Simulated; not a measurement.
**SrMgCdMoO6: complex band structure**

A new crystal, SrMgCdMoO6: structure, gap and complex bands. It is built by putting Cd for part of the Sr in the Sr2MgMoO6 structure of space group Fm-3m, with the volume rescaled by atomic radii. The parent structure comes from the Materials Project.

Method: PBE DFT, plane waves, PAW files, in the first sound run; inputs show where later runs differ.

The structure was built from a prototype and need not be the compound's stable phase.

**1. The starting structure**

Symmetry: F-43m, No. 216, cubic system. Conventional cell: a = 7.736 Å, b = 7.736 Å, c = 7.736 Å, α = 90.00°, β = 90.00°, γ = 90.00°. Nearest to Cd lie 12 O at 2.74 Å. Sr has 12 O at 2.74 Å nearest. Nearest to Mg lie 6 O at 1.99 Å. Nearest to Mo lie 6 O at 1.88 Å. Nearest to O lie 1 Mo at 1.88 Å and 1 Mg at 1.99 Å and 2 Cd at 2.74 Å and 2 Sr at 2.74 Å. It derives from Sr2MgMoO6. Cd for part of the Sr in the Sr2MgMoO6 structure of space group Fm-3m. Farther neighbours and most contacts between anions are not listed.

**2. Relaxing the new crystal**

The substituted atoms don't fit the parent's cell, so cell and atoms relax together. A small smearing keeps the run stable in case the gap closes on the way.

input.yaml

```yaml
crystal:
  lattice:
    - [0.0, 3.8681611978, 3.8681611978]
    - [3.8681611978, 0.0, 3.8681611978]
    - [3.8681611978, 3.8681611978, 0.0]
  atoms:
    - { symbol: Cd, position: [0.25, 0.25, 0.25] }
    - { symbol: Sr, position: [0.75, 0.75, 0.75] }
    - { symbol: Mg, position: [0.5, 0.5, 0.5] }
    - { symbol: Mo, position: [0.0, 0.0, 0.0] }
    - { symbol: O, position: [0.757256, 0.242744, 0.242744] }
    - { symbol: O, position: [0.242744, 0.757256, 0.757256] }
    - { symbol: O, position: [0.242744, 0.757256, 0.242744] }
    - { symbol: O, position: [0.757256, 0.242744, 0.757256] }
    - { symbol: O, position: [0.242744, 0.242744, 0.757256] }
    - { symbol: O, position: [0.757256, 0.757256, 0.242744] }
kpoints:
  mp_grid: { grid: [6, 6, 6] }
scf:
  occupations: { method: gaussian, width: 0.03 }
hamiltonian:
  xc: pbe
output:
  forces: true
  stress: true
relax:
  f_tol: 0.02
  max_steps: 60
  cell: {}
```

Run with:

```sh
> dft run input.yaml --threads 2 --pin off --max-ram 4096MiB --backend cpu --events-out ev --progress --plain --runs-dir out
```

Numbers of over 12 decimals in the logs are rounded to 6 here.

Log:

```text
Engine: dft, aarch64-unknown-linux-gnu
Pseudopotentials: kind: paw
Pseudopotential: Cd, paw, valence charge 20, recommended cutoff 420 eV (normal), Cd.paw
Pseudopotential: Sr, paw, valence charge 10, recommended cutoff 420 eV (normal), Sr.paw
Pseudopotential: Mg, paw, valence charge 10, recommended cutoff 420 eV (normal), Mg.paw
Pseudopotential: Mo, paw, valence charge 14, recommended cutoff 420 eV (normal), Mo.paw
Pseudopotential: O, paw, valence charge 6, recommended cutoff 420 eV (normal), O.paw
Functional definition: PBE
  parameter kappa = 0.804
  parameter beta = 0.066725
  exchange = pbe_x(kappa = kappa, mu = beta*pi^2/3)
  correlation = pbe_c(beta = beta)
Crystal: 10 atoms, lattice volume = 115.756 Å³
Basis set: ecut = 420 eV, 2229 PW (Γ), exchange–correlation on 80×80×80 points (8 copies of the dense FFT grid, shifted against one another)
Bands: 55, of which v1, the nominal top of the filled ones, is band 45 counted from 1 (44 counted from 0)
Symmetry: 24 space group operations
Space group: F-43m (ITA 216), of the structure as read, at distance tolerance 4.9e-5 Å
k-points: 16 of 216 (time reversal used)
Non-local potential: Cd, projectors of the file, l = 0: 3, l = 1: 2, l = 2: 2, l = 3: 1
Non-local potential: Sr, projectors of the file, l = 0: 3, l = 1: 2, l = 2: 2
Non-local potential: Mg, projectors of the file, l = 0: 3, l = 1: 2, l = 2: 1
Non-local potential: Mo, projectors of the file, l = 0: 3, l = 1: 2, l = 2: 2, l = 3: 1
Non-local potential: O, projectors of the file, l = 0: 2, l = 1: 2, l = 2: 1
PAW form: soft (Blöchl's): semilocal exchange-correlation on the pseudo side does not see the compensation charge
PAW one-centre angular grid: Cd, 590 points (default); XC on 64 Gauss nodes
PAW one-centre angular grid: Sr, 110 points (default); XC on 64 Gauss nodes
PAW one-centre angular grid: Mg, 110 points (default); XC on 64 Gauss nodes
PAW one-centre angular grid: Mo, 590 points (default); XC on 64 Gauss nodes
PAW one-centre angular grid: O, 110 points (default); XC on 64 Gauss nodes
Initial density: superposition of atomic densities (neutral atoms: chi_scale 0, normalization atom), corrected by the library's trained network
Initial wavefunctions: pseudopotential atomic-orbital guess
Functional: x = pbe(κ = 0.804, μ = 0.219515), c = pbe(β = 0.066725)
SCF iter   1: F=—  HF=-22088.825521 eV  |F-HF|=—  |Δ(HF+E_count)|=         —  Δρ=4.30e-3  dr2=1.86e-2  ethr=1.77e-3  ⟨swp⟩=8.3  Hψ=3728  notcnv=0  defer=7
preconditioner: auto → Resta (q_TF=auto, 2.616 Å⁻¹)  ε∞=5.5  [insulator: Δε(μ)=0.597 eV  Ē_g=12.962 eV  σ=0.030 eV  W_gap=1.00  n_scr=26 (ndim 8)  ℏωp=27.6 eV  f_vac=0.001  D(μ)=0.00/eV (n_scr^D=0)  ε∞_Penn≈5.5]
SCF iter   2: F=—  HF=-22088.822735 eV  |F-HF|=—  |Δ(HF+E_count)|=   2.79e-3  Δρ=2.06e-3  dr2=5.52e-3  ethr=2.07e-5  ⟨swp⟩=2.0  Hψ=1598  notcnv=0  defer=56
SCF iter   3: F=—  HF=-22088.821261 eV  |F-HF|=—  |Δ(HF+E_count)|=   1.47e-3  Δρ=5.21e-4  dr2=7.52e-4  ethr=6.13e-6  ⟨swp⟩=2.4  Hψ=1067  notcnv=0  defer=56
SCF iter   4: F=—  HF=-22088.821018 eV  |F-HF|=—  |Δ(HF+E_count)|=   2.43e-4  Δρ=1.92e-4  dr2=4.10e-5  ethr=8.36e-7  ⟨swp⟩=2.0  Hψ=1119  notcnv=0  defer=56
SCF iter   5: F=—  HF=-22088.821007 eV  |F-HF|=—  |Δ(HF+E_count)|=   1.08e-5  Δρ=2.40e-5  dr2=9.03e-7  ethr=4.55e-8  ⟨swp⟩=2.1  Hψ=1221  notcnv=0  defer=56
SCF iter   6: F=—  HF=-22088.821007 eV  |F-HF|=—  |Δ(HF+E_count)|=   1.84e-7  Δρ=7.08e-6  dr2=1.08e-7  ethr=1.11e-10  ⟨swp⟩=5.0  Hψ=3610  notcnv=0
SCF iter   7: F=-22088.821007 eV  HF=-22088.821007 eV  |F-HF|=5.47e-9  |Δ(HF+E_count)|=   2.04e-8  Δρ=2.39e-6  dr2=8.95e-9  ethr=1.11e-10  ⟨swp⟩=4.0  Hψ=2902  notcnv=0
SCF 1 converged in 7 iterations: F = -22088.821007 eV  dr2 = 8.95e-9
  greatest PAW one-centre occupation: 1.000 electrons in one spin orbital (limit 2), on the Cd atom at site 0 (counted from 0), in its partial waves of l = 1
relax step   1: F+E_penalty+E_count = -22088.82100690 eV  Δ(F+E_penalty+E_count) = +0.000e0 eV  max|allowed force component| = 8.440e-1 eV/Å  Δτ_max = 0.0000 Å  P = +11.864 GPa  Ω = 115.756 Å³  (7 SCF iters, dr2 threshold 1.00e-7 eV, accepted)
Crystal: 10 atoms, lattice volume = 121.856 Å³
Basis set: ecut = 420 eV, 2421 PW (Γ), exchange–correlation on 80×80×80 points (8 copies of the dense FFT grid, shifted against one another)
Initial density: handed on by an earlier stage of this run
Initial wavefunctions: those handed on with the density
iter 1 solved again at ethr=2.04e-4 eV; its pass at ethr=3.10e-3 eV (dr2=1.83e-1 eV) is discarded
SCF iter   1: F=—  HF=-22089.078327 eV  |F-HF|=—  |Δ(HF+E_count)|=         —  Δρ=1.14e-2  dr2=1.83e-1  ethr=2.04e-4  ⟨swp⟩=1.5  Hψ=3866  notcnv=0
preconditioner: auto → Resta (q_TF=auto, 2.594 Å⁻¹)  ε∞=5.6  [insulator: Δε(μ)=0.233 eV  Ē_g=12.489 eV  σ=0.030 eV  W_gap=1.00  n_scr=26 (ndim 8)  ℏωp=26.9 eV  f_vac=0.003  D(μ)=0.00/eV (n_scr^D=0)  ε∞_Penn≈5.6]
SCF iter   2: F=—  HF=-22089.052175 eV  |F-HF|=—  |Δ(HF+E_count)|=   2.62e-2  Δρ=5.04e-3  dr2=4.71e-2  ethr=2.04e-4  ⟨swp⟩=2.0  Hψ=1068  notcnv=0
SCF iter   3: F=—  HF=-22089.044944 eV  |F-HF|=—  |Δ(HF+E_count)|=   7.23e-3  Δρ=8.85e-4  dr2=1.78e-3  ethr=5.23e-5  ⟨swp⟩=2.0  Hψ=1313  notcnv=0  defer=1
SCF iter   4: F=—  HF=-22089.044706 eV  |F-HF|=—  |Δ(HF+E_count)|=   2.38e-4  Δρ=2.16e-4  dr2=1.04e-4  ethr=1.98e-6  ⟨swp⟩=2.2  Hψ=1288  notcnv=0  defer=1
SCF iter   5: F=—  HF=-22089.044721 eV  |F-HF|=—  |Δ(HF+E_count)|=   1.57e-5  Δρ=1.26e-4  dr2=1.70e-5  ethr=1.15e-7  ⟨swp⟩=2.0  Hψ=1541  notcnv=0  defer=1
SCF iter   6: F=-22089.044715 eV  HF=-22089.044716 eV  |F-HF|=5.80e-7  |Δ(HF+E_count)|=   5.45e-6  Δρ=2.19e-5  dr2=9.47e-7  ethr=1.11e-9  ⟨swp⟩=4.0  Hψ=3791  notcnv=0
SCF 2 converged in 6 iterations: F = -22089.044715 eV  dr2 = 9.47e-7
  greatest PAW one-centre occupation: 1.000 electrons in one spin orbital (limit 2), on the Cd atom at site 0 (counted from 0), in its partial waves of l = 0
relax step   2: F+E_penalty+E_count = -22089.04471522 eV  Δ(F+E_penalty+E_count) = -2.237e-1 eV  max|allowed force component| = 2.178e-1 eV/Å  Δτ_max = 0.0086 Å  P = +0.798 GPa  Ω = 121.856 Å³  energy of the carried Pulay correction = -2.319e-2 eV  (6 SCF iters, dr2 threshold 1.00e-6 eV, accepted)
Crystal: 10 atoms, lattice volume = 122.677 Å³
iter 1 solved again at ethr=2.94e-6 eV; its pass at ethr=3.10e-3 eV (dr2=2.65e-3 eV) is discarded
SCF iter   1: F=—  HF=-22089.049418 eV  |F-HF|=—  |Δ(HF+E_count)|=         —  Δρ=1.04e-3  dr2=2.56e-3  ethr=2.94e-6  ⟨swp⟩=2.1  Hψ=3385  notcnv=0
[...]
SCF iter   5: F=-22089.048922 eV  HF=-22089.048923 eV  |F-HF|=9.68e-8  |Δ(HF+E_count)|=   4.01e-7  Δρ=1.05e-5  dr2=1.67e-7  ethr=2.39e-9  ⟨swp⟩=2.8  Hψ=1690  notcnv=0
SCF iter   6: F=-22089.048923 eV  HF=-22089.048923 eV  |F-HF|=6.17e-9  |Δ(HF+E_count)|=   4.86e-8  Δρ=2.39e-6  dr2=9.05e-9  ethr=1.86e-10  ⟨swp⟩=2.5  Hψ=3201  notcnv=0
SCF 3 converged in 6 iterations: F = -22089.048923 eV  dr2 = 9.05e-9
relax step   3: F+E_penalty+E_count = -22089.04892250 eV  Δ(F+E_penalty+E_count) = -4.207e-3 eV  max|allowed force component| = 7.216e-2 eV/Å  Δτ_max = 0.0055 Å  P = +0.139 GPa  Ω = 122.677 Å³  energy of the carried Pulay correction = -2.622e-2 eV  (6 SCF iters, dr2 threshold 1.00e-6 eV, accepted)
[...]
relax step   4: F+E_penalty+E_count = -22089.04860921 eV  Δ(F+E_penalty+E_count) = +3.133e-4 eV  max|allowed force component| = 1.934e-3 eV/Å  Δτ_max = 0.0023 Å  P = -0.003 GPa  Ω = 122.936 Å³  energy of the carried Pulay correction = -2.717e-2 eV  (6 SCF iters, dr2 threshold 3.25e-7 eV, accepted)
[...]
relax step   5: F+E_penalty+E_count = -22089.08626078 eV  Δ(F+E_penalty+E_count) = -3.765e-2 eV  max|allowed force component| = 2.222e-3 eV/Å  Δτ_max = 0.0000 Å  P = +0.495 GPa  Ω = 122.936 Å³  stress off target by 4.95e-1 GPa  SCF on the basis re-selected at this cell (its energy is not comparable with the rows above)  (7 SCF iters)
[...]
relax step   6: F+E_penalty+E_count = -22089.08546296 eV  Δ(F+E_penalty+E_count) = +7.978e-4 eV  max|allowed force component| = 3.238e-3 eV/Å  Δτ_max = 0.0011 Å  P = +0.061 GPa  Ω = 123.339 Å³  energy of the carried Pulay correction = -1.492e-3 eV  (6 SCF iters, dr2 threshold 6.12e-7 eV, accepted)
[...]
relax step   7: F+E_penalty+E_count = -22089.08528976 eV  Δ(F+E_penalty+E_count) = +1.732e-4 eV  max|allowed force component| = 1.811e-4 eV/Å  Δτ_max = 0.0000 Å  P = -0.000 GPa  Ω = 123.388 Å³  energy of the carried Pulay correction = -1.674e-3 eV  (6 SCF iters, dr2 threshold 9.35e-9 eV, accepted)
iter 1 solved again at ethr=6.26e-7 eV; its pass at ethr=3.10e-3 eV (dr2=5.63e-4 eV) is discarded
SCF iter   1: F=—  HF=-22089.087106 eV  |F-HF|=—  |Δ(HF+E_count)|=         —  Δρ=4.22e-5  dr2=2.30e-7  ethr=6.26e-7  ⟨swp⟩=3.8  Hψ=5948  notcnv=0
eigensolver tolerance schedule: the retry pair's looser diagonalisation over-reported the residual by 2450.51 of it (diagonalisation noise at 0.98 of the residual, at the tolerance the schedule requests for it); recorded, not acted on — ethr = c·dr2/N_el stays at c = 1.0e-1
preconditioner: auto → Resta (q_TF=auto, 2.589 Å⁻¹)  ε∞=5.6  [insulator: Δε(μ)=0.302 eV  Ē_g=12.519 eV  σ=0.030 eV  W_gap=1.00  n_scr=26 (ndim 8)  ℏωp=26.7 eV  f_vac=0.002  D(μ)=0.00/eV (n_scr^D=0)  ε∞_Penn≈5.6]
SCF iter   2: F=—  HF=-22089.087153 eV  |F-HF|=—  |Δ(HF+E_count)|=   4.70e-5  Δρ=2.10e-5  dr2=4.82e-8  ethr=2.55e-10  ⟨swp⟩=3.5  Hψ=2132  notcnv=0
SCF iter   3: F=—  HF=-22089.087155 eV  |F-HF|=—  |Δ(HF+E_count)|=   2.08e-6  Δρ=3.53e-6  dr2=2.81e-9  ethr=5.36e-11  ⟨swp⟩=2.0  Hψ=1395  notcnv=0
iter 4 did not close the SCF: its close was put off for the readings that it lacked (scf_convergence_deferred on its scf_iter line)
SCF iter   4: F=-22089.087155 eV  HF=-22089.087155 eV  |F-HF|=7.28e-12  |Δ(HF+E_count)|=   4.23e-8  Δρ=4.32e-7  dr2=8.18e-11  ethr=3.12e-12  ⟨swp⟩=2.0  Hψ=1584  notcnv=0
iter 5 did not close the SCF: its close was put off for the readings that it lacked (scf_convergence_deferred on its scf_iter line)
SCF iter   5: F=-22089.087155 eV  HF=-22089.087155 eV  |F-HF|=3.27e-11  |Δ(HF+E_count)|=  1.09e-11  Δρ=9.51e-8  dr2=5.26e-12  ethr=1.00e-12  ⟨swp⟩=1.1  Hψ=885  notcnv=0
iter 6 did not close the SCF: its close was put off for the readings that it lacked (scf_convergence_deferred on its scf_iter line)
SCF iter   6: F=-22089.087155 eV  HF=-22089.087155 eV  |F-HF|=0.00e0  |Δ(HF+E_count)|=  3.27e-11  Δρ=2.17e-8  dr2=7.06e-13  ethr=1.00e-12  ⟨swp⟩=1.0  Hψ=880  notcnv=0
iter 7 did not close the SCF: its close was put off for the readings that it lacked (scf_convergence_deferred on its scf_iter line)
SCF iter   7: F=-22089.087155 eV  HF=-22089.087155 eV  |F-HF|=0.00e0  |Δ(HF+E_count)|=  7.28e-12  Δρ=6.08e-9  dr2=4.93e-14  ethr=1.00e-12  ⟨swp⟩=1.0  Hψ=880  notcnv=0
SCF iter   8: F=-22089.087155 eV  HF=-22089.087155 eV  |F-HF|=0.00e0  |Δ(HF+E_count)|=    0.00e0  Δρ=1.67e-9  dr2=4.37e-15  ethr=1.00e-12  ⟨swp⟩=2.0  Hψ=2232  notcnv=0
SCF 8 converged in 8 iterations: F = -22089.087155 eV  dr2 = 4.37e-15
relax step   8: F+E_penalty+E_count = -22089.08715497 eV  Δ(F+E_penalty+E_count) = -1.865e-3 eV  max|allowed force component| = 2.644e-4 eV/Å  Δτ_max = 0.0000 Å  P = +0.009 GPa  Ω = 123.388 Å³  stress off target by 8.55e-3 GPa  SCF on the basis re-selected at this cell (its energy is not comparable with the rows above)  (8 SCF iters)
basis re-selected at this cell: Δ(F+E_penalty+E_count) = -1.865e-3 eV, ΔP = +0.009 GPa vs the last step (what re-selecting the basis moved, of the pressure what is left beyond the Pulay correction that the steps carried, after the strain that the cell walked since its last selection, with what the two solves' SCF thresholds leave and, on support functions, any second-order correction that the steps lacked; it is no m [...]
SCF converged after 8 iterations
Free energy (F): -22089.087155 eV
Harris-Foulkes:  -22089.087155 eV  (|F-HF|=0.00e0)
Internal energy: -22089.087155 eV  (E = F + TS)
E sigma→0 (E₀):  -22089.087155 eV
Fermi energy:    9.676249 eV
--- Per-component energies (eV) ---
  E_band       = -957.984001
  E_kinetic    = 2316.492836
  E_local      = -8242.591825  (includes V_loc(G=0)·N_el)
  E_nonlocal   = 757.932698
  E_hartree    = 3195.998520
  E_xc         = -1006.002467
  E_vxc        = -1215.832279  (∫ρ·V_xc dr)
  E_paw        = -11219.034026  (= ΣΔE_a)
  E_vpaw       = -965.997006  (= ΣTr[D̂ρ^β])
  E_aug_tail   = 0.014536  (compensation charges beyond the density's cutoff)
  E_ewald      = -7891.897426
  E_smearing   = -0.000000  (= −TS)
  E_closure    = -0.000000  (closes the sum)
  Σ components = -22089.087155   (vs F -22089.087155, Δ=0.00e0)
--- Forces (eV/Å), atoms counted from 1 ---
  atom   1  Cd    -0.00000000     0.00000000     0.00000000
  atom   2  Sr     0.00000000     0.00000000     0.00000000
  atom   3  Mg     0.00000000     0.00000000     0.00000000
  atom   4  Mo     0.00000000     0.00000000    -0.00000000
  atom   5  O     -0.00026444     0.00000000    -0.00000000
  atom   6  O      0.00026444    -0.00000000    -0.00000000
  atom   7  O      0.00000000    -0.00026444    -0.00000000
  atom   8  O     -0.00000000     0.00026444     0.00000000
  atom   9  O      0.00000000    -0.00000000    -0.00026444
  atom  10  O     -0.00000000    -0.00000000     0.00026444
  max |Σ_I F_I| component: 3.39e-17 eV/Å
--- Stress (GPa, compression-positive) ---
        0.008550      -0.000000      -0.000000
       -0.000000       0.008550       0.000000
       -0.000000      -0.000000       0.008550
  P = ⅓ Tr σ = 0.0085 GPa (0.085 kbar)
--- Relaxed structure (6 steps of the walk, 6 accepted, 2 SCFs on fresh bases) ---
  F+E_penalty+E_count = -22089.08715497 eV   max|allowed force component| = 2.644e-4 eV/Å   (the final SCF, on the basis selected at the relaxed cell)
  cell:  # Å, volume = 123.3877 Å³
    - [0, 3.951366, 3.951366]
    - [3.951366, 0, 3.951366]
    - [3.951366, 3.951366, 0]
  atoms:
    - { symbol: Cd, position: [0.25, 0.25, 0.25] }
    - { symbol: Sr, position: [0.75, 0.75, 0.75] }
    - { symbol: Mg, position: [0.5, 0.5, 0.5] }
    - { symbol: Mo, position: [0, 0, 0] }
    - { symbol: O, position: [0.757301, 0.242699, 0.242699] }
    - { symbol: O, position: [0.242699, 0.757301, 0.757301] }
    - { symbol: O, position: [0.242699, 0.757301, 0.242699] }
    - { symbol: O, position: [0.757301, 0.242699, 0.757301] }
    - { symbol: O, position: [0.242699, 0.242699, 0.757301] }
    - { symbol: O, position: [0.757301, 0.757301, 0.242699] }
```

Wall time 35 s (2 threads of Arm Neoverse V2, shared host); peak memory 0.44 GiB; 69 s of CPU time.

Step by step:

| step | energy less that of the first step (eV) | largest force component (eV/Å) | pressure (GPa) | volume (Å³) |
| --- | --- | --- | --- | --- |
| 1 | 0.0000 | 0.8440 | 11.86 | 115.76 |
| 2 | -0.2237 | 0.2178 | 0.80 | 121.86 |
| 3 | -0.2279 | 0.0722 | 0.14 | 122.68 |
| 4 | -0.2276 | 0.0019 | 0.00 | 122.94 |
| 5* | -0.2653 | 0.0022 | 0.49 | 122.94 |
| 6 | -0.2645 | 0.0032 | 0.06 | 123.34 |
| 7 | -0.2643 | 0.0002 | 0.00 | 123.39 |
| 8* | -0.2661 | 0.0003 | 0.01 | 123.39 |

Relaxation steps marked * repeat the geometry before them on a plane-wave basis chosen anew for their cell, so energy and pressure can jump there.

The run keeps the 24 symmetry operations that it works with, so distortions that break them were not tested.

| conventional cell, symmetrised | before | after | change |
| --- | --- | --- | --- |
| a (Å) | 7.736 | 7.903 | +2.2 % |
| b (Å) | 7.736 | 7.903 | +2.2 % |
| c (Å) | 7.736 | 7.903 | +2.2 % |
| volume (Å³/atom) | 11.58 | 12.34 | +6.6 % |

This step gave:

| Quantity | Value |
| --- | --- |
| free energy | -22089.0872 eV |
| Fermi energy | 9.676 eV |
| pressure | 0.008550 GPa |

The largest force component on a free atom ends at 2.6e-4 eV/Å.

**3. The bulk crystal and its band edges**

The energy window and the wavevectors of the next steps follow from the band edges, so these are searched first, off the mesh as well.

input.yaml

```yaml
crystal:
  lattice:
    - [0.0, 3.9513659529, 3.9513659529]
    - [3.9513659529, 0.0, 3.9513659529]
    - [3.9513659529, 3.9513659529, 0.0]
  atoms:
    - { symbol: Cd, position: [0.25, 0.25, 0.25] }
    - { symbol: Sr, position: [0.75, 0.75, 0.75] }
    - { symbol: Mg, position: [0.5, 0.5, 0.5] }
    - { symbol: Mo, position: [0.0, 0.0, 0.0] }
    - { symbol: O, position: [0.7573009773, 0.2426990227, 0.2426990227] }
    - { symbol: O, position: [0.2426990227, 0.7573009773, 0.7573009773] }
    - { symbol: O, position: [0.2426990227, 0.7573009773, 0.2426990227] }
    - { symbol: O, position: [0.7573009773, 0.2426990227, 0.7573009773] }
    - { symbol: O, position: [0.2426990227, 0.2426990227, 0.7573009773] }
    - { symbol: O, position: [0.7573009773, 0.7573009773, 0.2426990227] }
kpoints:
  mp_grid: { grid: [6, 6, 6] }
  band_path: { path: [VBM, CBM], npoints: 30 }
scf:
  occupations: { method: fixed }
hamiltonian:
  xc: pbe
output:
  eigenvalues: true
  write_potential: true
  write_density: true
  volumetric_format: npy
```

Log:

```text
[...]
Crystal: 10 atoms, lattice volume = 123.388 Å³
Basis set: ecut = 420 eV, 2421 PW (Γ)
Bands: 55, of which v1, the nominal top of the filled ones, is band 45 counted from 1 (44 counted from 0)
Symmetry: 24 space group operations
[...]
k-points: 16 of 216 (time reversal used)
[...]
SCF iter   1: F=—  HF=-22089.090248 eV  |F-HF|=—  |Δ(HF+E_count)|=         —  Δρ=4.35e-3  dr2=2.30e-2  ethr=1.77e-3  ⟨swp⟩=4.9  Hψ=2970  notcnv=0  defer=117
[...]
SCF iter   7: F=-22089.087231 eV  HF=-22089.087231 eV  |F-HF|=4.01e-8  |Δ(HF+E_count)|=   8.87e-8  Δρ=8.35e-6  dr2=6.53e-8  ethr=1.11e-10  ⟨swp⟩=11.9  Hψ=3710  notcnv=0
SCF 1 converged in 7 iterations: F = -22089.087231 eV  dr2 = 6.53e-8
[...]
NSCF: frozen V_eff on 16 k-points
[...]
SCF converged after 7 iterations
Free energy (F): -22089.087231 eV
[...]
Internal energy: -22089.087231 eV  (E = F + TS)
E sigma→0 (E₀):  -22089.087231 eV
Fermi energy:    9.522565 eV
[...]
--- Band table (eV; the first three rows and the last of 16) ---
  k-point 0: bands = [... 41 lower, 8.9044, 9.5154, 9.5154, 9.5154, 9.8249, 11.6600, 11.6600, 11.6600, ... 6 higher]
  k-point 1: bands = [... 41 lower, 8.8606, 9.3893, 9.3893, 9.4378, 10.3847, 11.8082, 11.8233, 11.8233, ... 6 higher]
  k-point 2: bands = [... 41 lower, 8.7899, 9.1062, 9.1062, 9.2391, 11.0108, 12.0856, 12.0856, 12.3730, ... 6 higher]
  k-point 15: bands = [... 41 lower, 8.4509, 8.4601, 8.7400, 9.3155, 11.5773, 12.4078, 12.7125, 13.2834, ... 6 higher]
```

The job ended after 24 s (2 threads; peak memory 0.44 GiB; 47 s of CPU time).

This step gave:

| Property | Result |
| --- | --- |
| Fermi energy | 9.523 eV |
| gap on the k-mesh | 0.3024 eV |
| gap on path | 0.3023 eV, by band count; negative where bands overlap |
| direct gap on path | 0.3095 eV |
| edge places on path | 0, 0.7785 1/A along the path |

Electronic bands along the path, in eV, zero at the Fermi level (highest filled level under fixed occupations); v1 is the highest filled band, c1 the lowest empty one:

| point | v4 | v3 | v2 | v1 | c1 | c2 | c3 | c4 |
| --- | --- | --- | --- | --- | --- | --- | --- | --- |
| VBM | -1.31 | -0.73 | -0.73 | 0.00 | 1.77 | 3.19 | 3.19 | 3.66 |
| halfway | -0.83 | -0.42 | -0.42 | -0.01 | 1.47 | 2.31 | 2.69 | 2.69 |
| CBM | -0.62 | -0.01 | -0.01 | -0.01 | 0.30 | 2.14 | 2.14 | 2.14 |

The searched edges give 0.302 eV, as on the mesh.

[end of part 1 of 3]

[Logs are printed without paths, hosts, clocks, repeated set-up lines and the standing remarks that a program may print on its own settings, such as how far it seeks lower states.]

[Hosts, paths, dates, database ids (printed as entryN), source tags and the programs' standing remarks are cut or masked in the printed files.]

[New means built here by substitution; the compound itself may be known and measured.]
